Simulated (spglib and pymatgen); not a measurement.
```cif
data_Au4Si4Yb2
_chemical_formula_sum 'Yb2 Si4 Au4'
_space_group_name_H-M_alt 'I4/mmm'
_space_group_IT_number 139
_space_group_name_Hall '-I 4 2'
_cell_length_a 4.36820
_cell_length_b 4.36820
_cell_length_c 10.01057
_cell_angle_alpha 90.000
_cell_angle_beta 90.000
_cell_angle_gamma 90.000
loop_
_atom_site_label
_atom_site_type_symbol
_atom_site_symmetry_multiplicity
_atom_site_Wyckoff_symbol
_atom_site_fract_x
_atom_site_fract_y
_atom_site_fract_z
_atom_site_occupancy
Yb1 Yb 2 a 0.00000 0.00000 0.00000 1
Si1 Si 4 e 0.00000 0.00000 0.38500 1
Au1 Au 4 d 0.00000 0.50000 0.25000 1
```

List the strongest reflections for neutron radiation (λ = 1.5401 Å).

Simulated powder pattern, neutron, λ = 1.5401 Å (kinematic, ideal powder, no thermal factors, coherent scattering alone; the 30 strongest lines at most, above 1 %, up to 2θ = 90°):

```csv
2θ (°),d (Å),I/Imax (%),hkl
22.18,4.004,11,(101)
28.87,3.089,2.5,(110)
33.76,2.652,36,(103)
34.07,2.629,100,(112)
35.84,2.503,11,(004)
41.29,2.184,55,(200)
46.66,1.944,8.2,(114)
47.36,1.917,5.2,(211)
50.06,1.820,24,(105)
54.36,1.686,31,(213)
55.80,1.646,20,(204)
59.82,1.544,30,(220)
63.28,1.468,26,(116)
64.61,1.441,1.6,(301)
66.84,1.398,31,(215)
67.76,1.381,1.2,(310)
69.03,1.359,3.5,(107)
70.48,1.335,11,(303)
70.66,1.332,60,(312)
71.01,1.326,1.3,(206)
71.73,1.314,14,(224)
75.96,1.251,10,(008)
79.10,1.209,7.5,(314)
79.62,1.203,2.4,(321)
81.68,1.178,12,(305)
83.72,1.154,5.5,(217)
85.10,1.139,17,(323)
85.60,1.133,1.0,(226)
89.68,1.092,18,(400)
```

The structure is the DFT-relaxed one (GGA, GGA+U or r2SCAN) of Materials Project entry mp-16251. Worked out with spglib and pymatgen to 0.01 Å.
